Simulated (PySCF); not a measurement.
C4H7FO. Atoms are numbered in the order given.

```xyz
13

O     -1.9466    -0.7352     0.7899
C     -0.8786    -0.6906    -0.1242
C      0.5125    -0.7910     0.5346
C      1.0071     0.2619    -0.4743
F      1.8600     1.2350     0.0111
C     -0.4523     0.6813    -0.7295
H     -2.7749    -0.6876     0.2785
H     -0.9934    -1.4564    -0.9286
H      1.0182    -1.7739     0.5942
H      0.4598    -0.3329     1.5427
H      1.4857    -0.1922    -1.3700
H     -0.7286     1.4857    -0.0188
H     -0.7658     0.9554    -1.7562
```
Charge 0, spin multiplicity 1.

Geometry: PBE-D3(BJ)/def2-SVP. The structure was generated by enumeration; whether it is a known compound was not checked. Other conformers were not sampled.

Method: PBE-D3(BJ)/def2-SVP (PySCF 2.14.0).

No scaling factor is applied to the harmonic values.

List the normal modes with their intensities. (Estimate from the structure and the level; the computed values follow.)


```tsv
mode	ν (cm⁻¹)	IR (km/mol)	moving atoms (share of kinetic energy)
1	106	0.4	F 29 %, C 27 %, O 26 %, H 18 %
2	267	95.1	H 88 %
3	320	22.3	C 32 %, H 26 %, O 23 %, F 19 %
4	419	3.8	C 46 %, H 28 %, F 14 %, O 13 %
5	423	15.8	C 45 %, H 27 %, F 18 %, O 10 %
6	462	1.9	H 36 %, O 27 %, C 19 %, F 18 %
7	559	0.3	C 43 %, H 35 %, F 12 %, O 10 %
8	770	0.7	H 76 %, C 23 %
9	789	3.2	C 43 %, H 42 %, O 8 %
10	892	1.4	H 56 %, C 44 %
11	943	6.3	C 66 %, H 28 %
12	986	9.8	H 64 %, C 35 %
13	1031	96.5	H 42 %, C 37 %, O 12 %, F 9 %
14	1045	14.3	C 61 %, H 36 %
15	1083	2.9	C 68 %, H 31 %
16	1144	3.9	H 67 %, C 32 %
17	1163	54.3	C 48 %, H 30 %, F 14 %, O 8 %
18	1169	6.7	H 66 %, C 27 %
19	1201	55.8	H 72 %, C 22 %
20	1218	50.7	H 63 %, C 35 %
21	1235	14.8	H 73 %, C 26 %
22	1284	50.1	H 63 %, C 35 %
23	1346	41.1	H 74 %, C 25 %
24	1377	6.3	H 80 %, C 18 %
25	1381	11.0	H 83 %, C 16 %
26	1431	1.2	H 76 %, C 24 %
27	2920	50.6	H 92 %
28	2980	39.8	H 92 %, C 8 %
29	3000	19.6	H 95 %
30	3009	4.0	H 95 %
31	3076	19.2	H 90 %, C 10 %
32	3082	15.6	H 90 %, C 10 %
33	3704	23.9	H 94 %
```
